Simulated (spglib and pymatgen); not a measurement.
Ho3Al2: one structure

```cif
data_Al8Ho12
_chemical_formula_sum 'Ho12 Al8'
_space_group_name_H-M_alt 'P 1'
_space_group_IT_number 1
_cell_length_a 8.15342
_cell_length_b 8.15342
_cell_length_c 7.59041
_cell_angle_alpha 90.000
_cell_angle_beta 90.000
_cell_angle_gamma 90.000
loop_
_space_group_symop_operation_xyz
  'x, y, z'
loop_
_atom_site_label
_atom_site_type_symbol
_atom_site_fract_x
_atom_site_fract_y
_atom_site_fract_z
_atom_site_occupancy
Ho1 Ho 0.00000 0.50000 0.25000 1
Ho2 Ho 0.00000 0.50000 0.75000 1
Ho3 Ho 0.50000 0.00000 0.25000 1
Ho4 Ho 0.50000 0.00000 0.75000 1
Ho5 Ho 0.15115 0.84885 0.50000 1
Ho6 Ho 0.84885 0.15115 0.50000 1
Ho7 Ho 0.65115 0.65115 0.00000 1
Ho8 Ho 0.34885 0.34885 0.00000 1
Ho9 Ho 0.20162 0.79838 0.00000 1
Ho10 Ho 0.79838 0.20162 0.00000 1
Ho11 Ho 0.70162 0.70162 0.50000 1
Ho12 Ho 0.29838 0.29838 0.50000 1
Al1 Al 0.38149 0.61851 0.30358 1
Al2 Al 0.61851 0.38149 0.69642 1
Al3 Al 0.88149 0.88149 0.80358 1
Al4 Al 0.11851 0.11851 0.19642 1
Al5 Al 0.61851 0.38149 0.30358 1
Al6 Al 0.38149 0.61851 0.69642 1
Al7 Al 0.11851 0.11851 0.80358 1
Al8 Al 0.88149 0.88149 0.19642 1
```

Determine the space group and list the independent atoms.

Tetragonal, point group 4/mmm, Pearson symbol tP20; the primitive cell holds 20 atoms. Sites, in one of the equivalent choices of origin:

Space group P4₂/mnm (No. 136); a = b = 8.1534 Å, c = 7.5904 Å, α = β = γ = 90.00°

```
atom  site  symmetry       x       y       z
----  ----  --------  ------  ------  ------
Ho      4d      -4..  0.0000  0.5000  0.2500
Ho      4f      m.2m  0.6512  0.6512  0.0000
Ho      4g      m.2m  0.2984  0.2984  0.5000
Al      8j       ..m  0.1185  0.1185  0.1964
```

Coordinates from mp-1106135 of the Materials Project (computed, not measured). By spglib and pymatgen, symprec 0.01 Å.
